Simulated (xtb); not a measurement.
Cl₂GeH, SMILES [Cl][GeH][Cl] (connectivity only; charge and spin as stated), charge +1, multiplicity 1. All values are semi-empirical tight-binding results from xtb (GFN2-xTB unless named), good for trends rather than for accurate numbers. Geometry: GFN2-xTB. The spin state was assumed, not searched. The isomer is the one that the SMILES or the coordinates give; other isomers of the formula were not compared.

For metal compounds this method's bond lengths and energies can be far off.

Estimate the properties. (Estimate from the structure and the level; the computed values follow.)


The point group as xtb finds it is Cs, the orbital gap comes out as 4.44 eV and the zero-point energy is 5.2 kcal/mol. The G − E(el) at 298.15 K (modified RRHO) is -13.2 kcal/mol.
